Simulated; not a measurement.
**Step by step: reaction energy**

We look at the reaction energy. Reaction: 1/2 CoH4(ClO)2 (C2/m) → 1/2 CoCl2 (R-3m) + H2O (gas). A negative value means that the right-hand side lies lower.

CoCl2 (R-3m), 3 atoms in the cell; spin state with PBE: net moment 3.0 μB a cell. Conventional cell: a = b = 3.499 Å, c = 17.306 Å, α = β = 90.00°, γ = 120.00°.

CoH4(ClO)2 (C2/m), 9 atoms in the cell; spin state with PBE: net moment 3.0 μB a cell. Conventional cell: a = 7.3848 Å, b = 8.3507 Å, c = 3.5404 Å, α = γ = 90.00°, β = 99.75°.

Method: PAW, neutral cells at 0 K with nuclei at rest, on structures from PBE+D3(BJ). The program runs with its default PAW set. Other levels take these structures. The lattices are those relaxed with PBE+D3(BJ), so at other levels the solids can be strained. The d electrons get no Hubbard U. No search over spin orders was made beyond those shown. Where moments are parallel, another order may lie lower.

Total energies of the cells in eV, at zero smearing width. They compare only within one column; the weights balance every element.

```json
[
 {"cell": "CoCl2 (R-3m)", "atoms": "3", "weight": "+1", "r2SCAN+D4": "-7301.92049"},
 {"cell": "CoH4(ClO)2 (C2/m)", "atoms": "9", "weight": "−1", "r2SCAN+D4": "-8504.15120"},
 {"cell": "H2O (gas)", "atoms": "3", "weight": "+2", "r2SCAN+D4": "-600.36588"}
]
```

r2SCAN+D4: (-7301.92049) − (-8504.15120) + 2 × (-600.36588) = 1.499 eV; dividing by 2 gives 0.75 eV.

What follows from the r2SCAN+D4 value: Per mole of the reaction as written, 0.749 eV × 96.485 = 72.3 kJ.
